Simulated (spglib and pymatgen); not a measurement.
## Tl$_{2}$Rh$_{3}$S$_{2}$ in R-3m

Space group R-3m, hexagonal axes (No. 166); a = b = 5.6958 Å, c = 14.0946 Å, α = β = 90.00°, γ = 120.00°

```json
[
 {"atom": "Tl", "site": "3a", "symmetry": "-3m", "x": "0.0000", "y": "0.0000", "z": "0.0000"},
 {"atom": "Tl", "site": "3b", "symmetry": "-3m", "x": "0.0000", "y": "0.0000", "z": "0.5000"},
 {"atom": "Rh", "site": "9d", "symmetry": ".2/m", "x": "0.5000", "y": "0.5000", "z": "0.5000"},
 {"atom": "S", "site": "6c", "symmetry": "3m", "x": "0.0000", "y": "0.0000", "z": "0.2803"}
]
```

Question: How many optical modes are there at Γ, of which symmetry, and which show in IR and Raman spectra?

Answer: Point group -3m, 7 atoms in the primitive cell, 21 modes. Γ = A1g + Eg + A1u + 5A2u + 6Eu. Acoustic: A2u + Eu. IR active: 4A2u + 5Eu. Raman active: A1g + Eg. Silent: A1u. (Labels as in phonopy's character tables, standard setting.)

Coordinates from mp-1077922 of the Materials Project (computed, not measured). By spglib and pymatgen, symprec 0.01 Å.
